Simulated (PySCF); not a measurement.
Gas-phase reaction: InF3 + 2 InH3 = 3 InH + 3 HF

Computed with PySCF and rigid-rotor harmonic-oscillator thermochemistry at 1 bar. † marks an energy on the PBE0/def2-TZVP geometry and frequencies. MP2 freezes the core. All species are closed-shell singlets. In: scalar-relativistic def2 core potential, no spin-orbit coupling. InH3, InH: computed as isolated molecules; such fragments, hydroxides, amides, oligomers or adducts are transient or little studied in the gas. MP2 isn't extrapolated to the basis-set limit.

M06-2X/def2-TZVP† gives ΔH°(298 K) = 156 kJ.

What do PBE/def2-TZVP†, PBE0/def2-SVP†, MP2/def2-TZVPP† give?

PBE/def2-TZVP†: 141 kJ; PBE0/def2-SVP†: 150 kJ; MP2/def2-TZVPP†: 123 kJ. For scale, ΔH°(298 K) is 156 kJ at this level, 180 kJ at ωB97M-V/def2-TZVP†, and runs from 90 to 218 kJ over the 18 levels computed.
